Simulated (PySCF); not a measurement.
Gas-phase reaction: C3H8 + 2 C3H5 (allyl) ⇌ 3 C3H6 (cyclic)

Method: PySCF energies (xtb for GFN2) plus ideal-gas RRHO corrections (1 bar). Table values come from the NASA 1993 polynomials. S°(298 K) at PBE0/def2-TZVP differs from the NASA 1993 table for C3H5 (allyl) (-17 J/mol/K); whether the harmonic model or the table's entry is off was not settled. † marks an energy on the PBE0/def2-TZVP geometry and frequencies; other levels use their own. MP2 and CCSD(T) freeze the core. Open shells (unrestricted): C3H5 (allyl) (multiplicity 2); the rest are closed-shell singlets. GFN2 has no spin-polarisation term. B3LYP is the form with VWN-RPA correlation. MP2 isn't extrapolated to the basis-set limit; its ΔH°(298 K) is -153.3 kJ in def2-SVP and -155.6 kJ in def2-TZVPP. CCSD(T) isn't extrapolated to the basis-set limit; its ΔH°(298 K) is -70.7 kJ in def2-SVP and -68.8 kJ in def2-TZVPP. The harmonic model lacks anharmonicity and excited electronic states, which grow with temperature; levels with a mode under 35 cm⁻¹ are left out. Internal rotation in C3H8 is treated as a harmonic vibration of one conformer, which makes the entropy rough. The table's entry may be an old estimate for C3H5 (allyl) (not checked at source). Warning, spin contamination: C3H5 (allyl) (CCSD(T)/def2-SVP†, CCSD(T)/def2-TZVPP†, HF/def2-TZVP†, MP2/def2-SVP†, MP2/def2-TZVPP†).

```tsv
level	ΔH°(298 K), kJ	minus table	ΔG°(600 K), kJ
table	-73.4	-	-6.0
B3LYP/def2-TZVP†	-26.2	47.2	20.6
BLYP/def2-TZVP†	-6.5	66.9	40.3
CCSD(T)/def2-SVP†	-70.7	2.7	-23.9
CCSD(T)/def2-TZVPP†	-68.8	4.6	-22.0
GFN2-xTB	-255.8	-182.4	-206.5
HF/def2-TZVP†	89.8	163.2	136.6
MP2/def2-SVP†	-153.3	-79.9	-106.5
MP2/def2-TZVPP†	-155.6	-82.2	-108.8
PBE0/def2-SVP†	-95.0	-21.6	-48.2
r2SCAN/def2-TZVP†	-37.7	35.7	9.1
ωB97M-V/def2-TZVP†	-84.9	-11.5	-38.1
```
